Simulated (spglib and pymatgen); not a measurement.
```
CELL_PARAMETERS angstrom
      5.36746     0.00000     0.00000
     -2.68373     4.64836     0.00000
      0.00000     0.00000     8.96420
ATOMIC_POSITIONS crystal
  Sc 0.00000 0.00000 0.00000
  Fe 0.50000 0.50000 0.75323
  Fe 0.50000 0.50000 0.24677
  Fe 0.00000 0.50000 0.75323
  Fe 0.00000 0.50000 0.24677
  Fe 0.50000 0.00000 0.75323
  Fe 0.50000 0.00000 0.24677
  Sn 0.66667 0.33333 0.00000
  Sn 0.33333 0.66667 0.00000
  Sn 0.66667 0.33333 0.50000
  Sn 0.33333 0.66667 0.50000
  Sn 0.00000 0.00000 0.66777
  Sn 0.00000 0.00000 0.33223
```

Compute the reciprocal basis b1, b2, b3 (a_i·b_j = 2π δ_ij).

rows in 1/Å:
```
1.1706  0.6759  0.0000
0.0000  1.3517  0.0000
0.0000  0.0000  0.7009
```

Zone volume 1.109 Å⁻³.

Reduce the Γ-centred 12×12×4 Monkhorst–Pack mesh by symmetry and time reversal: how many points are left?

57 of 576.

Structure: Materials Project mp-1103938, relaxed with DFT. Worked out with spglib and pymatgen to 0.01 Å.
